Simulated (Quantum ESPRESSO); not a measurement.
# Gap and tunnelling decay at a withheld lattice constant: CsPbBr3, cubic perovskite type

How the rows were computed: Quantum ESPRESSO 7.5 (pw.x, pwcond.x with ikind = 0), PBE, GBRV ultrasoft, cubic crystals. κ is the slowest decay along [001] at mid-gap among three points across the current.

```
a (Å)  gap on the mesh (eV)  κ (1/Å)
5.728                 1.197    0.077
5.911                 1.618    0.102
6.093                 1.923    0.121
6.459                 2.248    0.146
```

To predict: What are gap and κ at a = 6.276 Å?

**Fit.** A line through the rows at 6.093 and 6.459 Å gives a gap of 1.923 + 0.500 × (2.248 − 1.923) = 2.09 eV and κ = 0.134 1/Å. The two-band model κ = 0.5123 √(m* E_g/4) needs m* = 0.116 at 6.093 Å; with that mass and the new gap, κ = 0.126 1/Å.

**Check.** The gap is 2.130 eV and κ = 0.135 1/Å. The line misses the gap by −0.044 eV and κ by −1.1 %; the two-band estimate misses κ by −6.7 %.

Caveats: The structure type is imposed. Local and semilocal gaps and decay constants are too small; no spin-orbit coupling. For an indirect gap m* is a fitting number alone.

Measured cost of this study's runs, whether or not they are used above (PBE, CsPbBr3, 5 atoms), all on 4 MPI ranks of Arm Neoverse V1, shared host:

| program | run | k-mesh | cutoff | runs | wall time |
| --- | --- | --- | --- | --- | --- |
| Quantum ESPRESSO's pw.x | SCF | 4×4×4 | 40 Ry | 5 | 13 to 19 s each |
| Quantum ESPRESSO's pwcond.x | complex bands | – | – | 5 | 9.8 to 18 min each |

Each time is that of one step. Some steps read the files of earlier runs, which need not all be listed here.

[Logs are printed without paths, hosts, clocks, repeated set-up lines and the standing remarks that a program may print on its own settings, such as how far it seeks lower states.]
